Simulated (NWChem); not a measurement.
Species: CH4O4Si; SMILES O[SiH](O)OC=O

```xyz
10

O     -0.5632     2.0523    -0.5276
C      0.5815     1.7445    -0.2299
O      0.9921     0.5525     0.2031
Si    -0.0365    -0.8376     0.4855
O     -1.5554    -0.4204    -0.0101
O      0.5920    -2.1311    -0.3350
H      1.4351     2.4655    -0.2951
H      0.1369    -1.1500     1.9250
H     -1.5634     0.5399    -0.2648
H      0.3540    -2.1866    -1.2777
```
Atoms are numbered in this order, from 1.

Computed with NWChem. Pople sets run with spherical d functions. Structure relaxed at the PBE-D3(BJ)/def2-SVP level. Level: B3LYP/6-31G* with SMD (1 M gas to 1 M solution), gas-phase geometry. Reactions with the solvent are ignored.

```csv
solvent,dielectric constant,solvation free energy (kcal/mol),cavity-dispersion-structure term (kcal/mol),dipole in solution (D)
water,78.4,-7.8,4.5,2.19
ethanol,24.9,-7.4,3.7,2.15
dimethyl sulfoxide,46.8,-6.4,-1.1,2.04
chloroform,4.71,[?],[?],2.00
"1,4-dioxane",2.21,-4.2,-1.3,1.85
toluene,2.37,-4.1,-1.1,1.86
dichloromethane,8.93,-5.5,0.6,2.03
```

What belongs in the gaps?


- chloroform, solvation free energy (kcal/mol): -4.8
- chloroform, cavity-dispersion-structure term (kcal/mol): 1.2
